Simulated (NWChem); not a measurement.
```tsv
	SMILES	formula	geometry optimised at
A	O=C[C@H](F)[SiH3]	C2H5FOSi	PBE0/def2-SVP
B	OC[SiH](F)F	CH4F2OSi	PBE0/def2-SVP
C	C=C(F)Br	C2H2BrF	PBE0/def2-SVP
D	O=C1OC([SiH3])O1	C2H4O3Si	PBE0/def2-SVP
```

Question: Rank by dipole moment, lowest first, as NWChem gives it at PBE/STO-3G. Flexible species stand in one conformer each, which need not be the lowest.

Answer: C (0.65 D), A (1.07 D), B (1.46 D), D (3.15 D)
